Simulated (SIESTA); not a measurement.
# Several settings converged on Mo (Im-3m, 1 atom in the cell)

```yaml
crystal:
  lattice:
    - [-1.56713, 1.56713, 1.56713]
    - [1.56713, -1.56713, 1.56713]
    - [1.56713, 1.56713, -1.56713]
  atoms:
    - { symbol: Mo, position: [0.00000, 0.00000, 0.00000] }
```

Base method: LDA PW92, numerical atomic orbitals DZP, PseudoDojo LDA standard norm-conserving potentials (rewritten from UPF to PSML) (SIESTA).

Base settings: XC.functional = LDA; XC.authors = PW92; potentials = PseudoDojo LDA standard; PAO.BasisSize = DZP; PAO.EnergyShift = 0.01 Ry; MeshCutoff = 350 Ry; kgrid.MonkhorstPack = 8 8 8; OccupationFunction = FD; ElectronicTemperature = 1160.45 K; MaxSCFIterations = 150.

Core times come from one kind of shared machine, to one figure; runs under 30 s give none.

**The k-point mesh at a smearing width of 0.02 eV**

In this ladder: ElectronicTemperature = 232.09 K.

| kgrid.MonkhorstPack | free energy less the last step's (meV/atom) | pressure (GPa) | core time / last (rough) |
|---|---|---|---|
| 5 5 5 | -38.56 | -9.12 | – |
| 6 6 6 | -66.91 | -7.45 | – |
| 8 8 8 | 23.72 | -6.56 | – |
| 9 9 9 | -17.73 | -7.37 | – |
| 11 11 11 | 23.58 | -7.17 | 0.1 |
| 16 16 16 | -7.66 | -7.12 | 0.2 |
| 19 19 19 | -1.70 | -7.11 | 0.3 |
| 29 29 29 | 0.00 | -6.92 | 1 |

Coarsest kgrid.MonkhorstPack that holds the free energy within 5 meV/atom of the last step, with all finer ones: 19 19 19, at about 0.3 of the last step's time; the step before is off by 7.7 meV/atom.

State of the pressure at the end of the ladder: still drifting one way, by 0.20 GPa over the last two steps, so the last step is no safe reference.

**The width of Fermi-Dirac smearing**

In this ladder: kgrid.MonkhorstPack = 13 13 13.

Narrow widths need finer meshes than wide ones, so the last steps can hold mesh noise.

```tsv
ElectronicTemperature	free energy less the last step's (meV/atom)
11604.5 K	-1497.39
5802.26 K	-308.63
3481.36 K	-96.60
2320.9 K	-40.11
1160.45 K	-8.68
580.23 K	0.00
```

Widest ElectronicTemperature that holds the free energy within 5 meV/atom: not settled: the last two steps still differ by 8.7 meV/atom, over half the tolerance, so the ladder does not show it.

On the base run: the starting cell has typed, rounded lattice constants, without a prior relaxation at this level. Its lattice was rescaled by up to half a per cent. Spin polarisation is off. Values carry the incompleteness of an atom-centred basis. In the base run, with a pressure of about -7 GPa the cell is away from its equilibrium volume at this level.
